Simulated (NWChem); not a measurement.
Species: C2H2BrCl; SMILES C=C(Cl)Br

Program: NWChem. This build's default masses of Se (78.918 u) and Br (79.917 u) are each other's, which moves their modes by up to 0.6 %. Each level has its own optimisation; frequencies are unscaled.

| level | r C–C (Å) | r C–H (Å) | r C–Cl (Å) | r Br–C (Å) | highest harmonic frequency (cm⁻¹) | lowest (cm⁻¹) | zero-point energy (kcal/mol) | dipole (D) |
|---|---|---|---|---|---|---|---|---|
| Hartree-Fock/STO-3G | 1.313 | 1.082 | 1.790 | 1.874 | 3816 | 262 | 24.4 | 2.03 |
| PBE/def2-SVP | 1.343 | 1.099 | 1.735 | 1.901 | 3212 | 238 | 20.0 | 1.04 |
| PBE0/def2-SVP | 1.331 | 1.091 | 1.721 | 1.883 | 3305 | 247 | 20.8 | 1.21 |
